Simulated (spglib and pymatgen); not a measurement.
Space group P2₁/c (No. 14); a = 5.450 Å, b = 5.582 Å, c = 9.486 Å, α = γ = 90.00°, β = 125.04°

| atom | site | symmetry | x | y | z |
|---|---|---|---|---|---|
| Ca | 4e | 1 | 0.2380 | 0.9501 | 0.2490 |
| Fe | 2c | -1 | 0.0000 | 0.0000 | 0.5000 |
| Os | 2b | -1 | 0.5000 | 0.5000 | 0.5000 |
| O | 4e | 1 | 0.8389 | 0.2020 | 0.0448 |
| O | 4e | 1 | 0.2545 | 0.2077 | 0.4525 |
| O | 4e | 1 | 0.6595 | 0.0261 | 0.2474 |

Q: How many optical modes are there at Γ, of which symmetry, and which show in IR and Raman spectra?

A: Point group 2/m, 20 atoms in the primitive cell, 60 modes. Γ = 12Ag + 12Bg + 18Au + 18Bu. Acoustic: Au + 2Bu. IR active: 17Au + 16Bu. Raman active: 12Ag + 12Bg. Silent: none. (Labels as in phonopy's character tables, standard setting.)

Q: Can this crystal be polar, piezoelectric or chiral, and how many independent tensor components has it?

A: 
| Quantity | Value |
|---|---|
| Point group | 2/m |
| Centre of inversion | yes |
| Chiral (Sohncke) group | no |
| Spontaneous polarisation | forbidden |
| Dielectric tensor | 4 independent; non-zero ε11, ε22, ε33, ε13 |
| Piezoelectric tensor | all zero |
| Elastic tensor | 13 independent; non-zero C11, C12, C13, C15, C22, C23, C25, C33, C35, C44, C46, C55, C66 |

(Cartesian frame: b along y, a along x; Voigt indices.)

Coordinates from mp-1105304 of the Materials Project (computed, not measured). By spglib and pymatgen, symprec 0.01 Å.
